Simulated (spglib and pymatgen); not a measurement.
## YbAl$_{2}$Cu: a form to analyse

The cell below is in an arbitrary setting: basis, origin, orientation and order of atoms are not standard.

```
CELL_PARAMETERS angstrom
      0.00000     0.00000    25.69722
      2.72847     1.57528   -17.13148
      0.00000     3.15057    17.13148
ATOMIC_POSITIONS crystal
  Al 0.10901 0.97415 0.91307
  Al 0.27073 0.97635 0.91087
  Al 0.26853 0.97415 0.41197
  Al 0.11121 0.97635 0.41197
  Al 0.26853 0.47525 0.91307
  Al 0.11121 0.47525 0.91087
  Cu 0.52447 0.47525 0.41197
  Cu 0.85527 0.47525 0.41197
  Cu 0.68987 0.47525 0.41197
  Yb 0.18987 0.47525 0.41197
  Yb 0.33471 0.47525 0.41197
  Yb 0.04503 0.47525 0.41197
```

Problem. Find the space group, the conventional cell and the occupied Wyckoff positions.

Solution. Trigonal, point group -3m, Pearson symbol hR12; the primitive cell holds 12 atoms. Sites, in one of the equivalent choices of origin:

Space group R-3m, hexagonal axes (No. 166); a = b = 5.4569 Å, c = 25.6972 Å, α = β = 90.00°, γ = 120.00°

```
atom  site  symmetry       x       y       z
----  ----  --------  ------  ------  ------
Yb      3a       -3m  0.0000  0.0000  0.0000
Yb      6c        3m  0.0000  0.0000  0.1448
Al     18h        .m  0.5004  0.0007  0.0794
Cu      6c        3m  0.0000  0.0000  0.3346
Cu      3b       -3m  0.0000  0.0000  0.5000
```

Coordinates from mp-977428 of the Materials Project (computed, not measured). (spglib and pymatgen; tolerance 0.01 Å.)
